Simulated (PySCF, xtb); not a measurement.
AlCl2, SMILES [Al+]([Cl])[Cl], charge +1.

Harmonic wavenumbers (cm⁻¹) from GFN2-xTB (xtb 6.7.1) at its own minimum, in rising order: 227, 227, 430, 820.

Q: What does ωB97X-D3(BJ)/def2-TZVP (PySCF) give at its own minimum? (The exact figures need the calculation; the answer reports its results.)

A: 139, 139, 437, 821. Paired by order, the mean absolute difference is 46 cm⁻¹ and the zero-point energies are 2.4 and 2.2 kcal/mol.
